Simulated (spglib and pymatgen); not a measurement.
Space group P4₂/mmc (No. 131); a = b = 3.602 Å, c = 6.691 Å, α = β = γ = 90.00°

```json
[
 {"atom": "Tm", "site": "2e", "symmetry": "-4m2", "x": "0.0000", "y": "0.0000", "z": "0.2500"},
 {"atom": "Co", "site": "2b", "symmetry": "mmm.", "x": "0.5000", "y": "0.5000", "z": "0.5000"},
 {"atom": "C", "site": "2c", "symmetry": "mmm.", "x": "0.0000", "y": "0.5000", "z": "0.0000"}
]
```

In a 2×2×2 supercell of the conventional cell, repeated periodically, the Tm atom at (0.0000, 0.0000, 0.2500) of the first cell is removed; no atom relaxes.

### Question
What space group results, and how do the sites split?

### Answer
Tetragonal, point group -42m (order 8, from 16), Pearson symbol tP47. (No energy is implied.) Sites in one of the equivalent settings:

Space group P-4m2 (No. 115); a = b = 7.204 Å, c = 13.381 Å, α = β = γ = 90.00°

| atom | site | symmetry | x | y | z |
|---|---|---|---|---|---|
| Tm | 2e | 2mm. | 0.0000 | 0.0000 | 0.2500 |
| Tm | 2g | 2mm. | 0.0000 | 0.5000 | 0.2500 |
| Tm | 2g | 2mm. | 0.5000 | 0.0000 | 0.2500 |
| Tm | 2f | 2mm. | 0.5000 | 0.5000 | 0.2500 |
| Tm | 1d | -4m2 | 0.0000 | 0.0000 | 0.5000 |
| Tm | 2g | 2mm. | 0.0000 | 0.5000 | 0.0000 |
| Tm | 2g | 2mm. | 0.0000 | 0.5000 | 0.5000 |
| Tm | 1b | -4m2 | 0.5000 | 0.5000 | 0.0000 |
| Tm | 1c | -4m2 | 0.5000 | 0.5000 | 0.5000 |
| Co | 8l | 1 | 0.2500 | 0.2500 | 0.1250 |
| Co | 8l | 1 | 0.2500 | 0.2500 | 0.3750 |
| C | 4j | .m. | 0.2500 | 0.0000 | 0.1250 |
| C | 4j | .m. | 0.0000 | 0.2500 | 0.3750 |
| C | 4k | .m. | 0.2500 | 0.5000 | 0.1250 |
| C | 4k | .m. | 0.5000 | 0.2500 | 0.3750 |

Structure: Materials Project mp-19754, relaxed with DFT. Worked out with spglib and pymatgen to 0.01 Å.
